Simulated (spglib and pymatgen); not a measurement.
A powder of HfCd is tetragonal.

Simulated powder pattern, Cu Kα, λ = 1.54184 Å (kinematic, ideal powder, no thermal factors, no anomalous dispersion; the 18 strongest lines at most, above 1 %, up to 2θ = 90°):

| 2θ (°) | I/Imax (%) |
|---|---|
| 9.65 | 12 |
| 30.93 | 2.7 |
| 35.38 | 100 |
| 39.33 | 18 |
| 41.88 | 2.5 |
| 41.93 | 32 |
| 43.13 | 1.8 |
| 58.84 | 23 |
| 60.79 | 10 |
| 68.76 | 14 |
| 72.34 | 25 |
| 74.84 | 11 |
| 76.55 | 1.0 |
| 84.62 | 1.9 |

What lattice and cell parameters give these lines?

Centring P, a = b = 3.0473 Å, c = 9.1625 Å, α = β = γ = 90.00°. Lines: 9.65° (001), 30.93° (101), 35.38° (102), 39.33° (004), 41.88° (103), 41.93° (110), 43.13° (111), 58.84° (114), 60.79° (200), 68.76° (106), 72.34° (212), 74.84° (204), 76.55° (213), 84.62° (008). The structure behind the pattern has space group P4/nmm, origin choice 1 (No. 129); the lines alone need not fix it.

The structure is the DFT-relaxed one (GGA, GGA+U or r2SCAN) of Materials Project entry mp-1007758. Worked out with spglib and pymatgen to 0.01 Å.
